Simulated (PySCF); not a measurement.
Gas-phase reaction: 2 C2H2 (acetylene) + 3 H2 → C4H10 (isobutane)

Energies from PySCF (xtb for GFN2), thermal terms from the rigid-rotor harmonic-oscillator model, ideal gas at 1 bar. The comparison is the NASA 1993 polynomial table, which mixes measured and estimated data. † marks an energy on the PBE0/def2-TZVP geometry and frequencies; other levels use their own. MP2 freezes the core. All species are closed-shell singlets. B3LYP is the form with VWN-RPA correlation. MP2 isn't extrapolated to the basis-set limit.

Levels: a) MP2/def2-TZVPP†; b) B3LYP/def2-TZVP†; c) MP2/def2-SVP†; d) PBE0/def2-TZVP; e) GFN2-xTB.

Problem. Order the levels by the distance of their ΔH°(298 K) from the table for this reaction, closest first.

Solution. a (-8 kJ), b (+22 kJ), c (-44 kJ), d (-77 kJ), e (-104 kJ)

The table gives -591 kJ. The order holds for this reaction alone, and for the 1993 entries, some of which have been revised since.
